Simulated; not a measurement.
composition Al7Si, cell Al56Si8, first heated far above this temperature, then brought to it [in the run: it was liquid; mean temperature 1082 K (target 1060 K); density 2.33 g/cm³; one k-point, which a denser mesh shifts by 0.0 GPa in pressure and 0.10 eV/Å in forces]. The atoms began on random sites, so units and networks may differ from a laboratory melt's.

### Question
Sketch as numbers the mass-weighted velocity spectrum (vibrational or phonon density of states, unit area over THz) that PBE gives.

### Answer

| f (THz) | total | Al | Si |
|---|---|---|---|
| 0.3 | 0.098 | 0.084 | 0.014 |
| 1.0 | 0.11 | 0.090 | 0.017 |
| 1.7 | 0.11 | 0.097 | 0.015 |
| 2.5 | 0.11 | 0.093 | 0.013 |
| 3.2 | 0.10 | 0.092 | 0.012 |
| 3.9 | 0.11 | 0.094 | 0.013 |
| 4.7 | 0.11 | 0.094 | 0.011 |
| 5.4 | 0.096 | 0.087 | 0.009 |
| 6.1 | 0.092 | 0.082 | 0.009 |
| 6.9 | 0.084 | 0.075 | 0.009 |
| 7.6 | 0.080 | 0.072 | 0.009 |
| 8.3 | 0.071 | 0.063 | 0.008 |
| 9.1 | 0.060 | 0.053 | 0.007 |
| 9.8 | 0.046 | 0.039 | 0.007 |
| 10.5 | 0.031 | 0.026 | 0.005 |
| 11.3 | 0.022 | 0.019 | 0.003 |
| 12.0 | 0.015 | 0.013 | 0.002 |
| 12.7 | 0.011 | 0.009 | 0.002 |
| 13.5 | 0.007 | 0.006 | 0.001 |
| 14.2 | 0.005 | 0.004 | 0.001 |
| 14.9 | 0.004 | 0.003 | 0.001 |
| 15.7 | 0.003 | 0.002 | 0.000 |
| 16.4 | 0.002 | 0.002 | 0.000 |
| 17.1 | 0.002 | 0.001 | 0.000 |
| 17.9 | 0.001 | 0.001 | 0.000 |
Each row is the mean over a bin 0.7 THz wide; the run resolves 0.5 THz.
